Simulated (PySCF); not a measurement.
Gas-phase reaction: 2 HBO2 = B2O2 + O + H2O

Energies from PySCF, thermal terms from the rigid-rotor harmonic-oscillator model, ideal gas at 1 bar. 'Table' is the NASA 1993 thermochemical table (part measured, part estimated). † marks an energy on the PBE0/def2-TZVP geometry and frequencies. CCSD(T) freezes the core. Open shells (unrestricted): O (multiplicity 3, electronic degeneracy 9); the rest are closed-shell singlets. Spin-orbit splitting is ignored; it lowers the true energy and changes the entropy of O. CCSD(T) isn't extrapolated to the basis-set limit; its ΔH°(298 K) is 610.3 kJ in def2-SVP and 622.7 kJ in def2-TZVPP. The harmonic model lacks anharmonicity and excited electronic states, which grow with temperature; levels with a mode under 35 cm⁻¹ are left out. The table's entry may be an old estimate for HBO2, B2O2 (not checked at source). Warning, large T1 diagnostic: B2O2 (CCSD(T)/def2-SVP†, CCSD(T)/def2-TZVPP†).

ΔH° and ΔS° at 298 K: table 673 kJ, 113 J/K; BLYP/def2-TZVP† 653 kJ, 113 J/K; CCSD(T)/def2-SVP† 610 kJ, 113 J/K; CCSD(T)/def2-TZVPP† 623 kJ, 113 J/K.

Question: With the heat capacities included, give log10 K at 600, 800, 1200, 1600, 1800 K for each.

Answer: 
| T (K) | table | BLYP/def2-TZVP† | CCSD(T)/def2-SVP† | CCSD(T)/def2-TZVPP† |
|---|---|---|---|---|
| 600 | -52.4 | -50.8 | -47.1 | -48.2 |
| 800 | -37.6 | -36.5 | -33.7 | -34.5 |
| 1200 | -22.7 | -22.2 | -20.3 | -20.9 |
| 1600 | -15.3 | -15.0 | -13.6 | -14.0 |
| 1800 | -12.8 | -12.6 | -11.4 | -11.8 |
Ten kJ in ΔG° is worth 0.87 decades in K at 600 K and 0.29 at 1800 K. Holding ΔH° and ΔS° at their 298 K values would give -13.6 (table), -13.1 (BLYP/def2-TZVP†), -11.8 (CCSD(T)/def2-SVP†) at 1800 K.
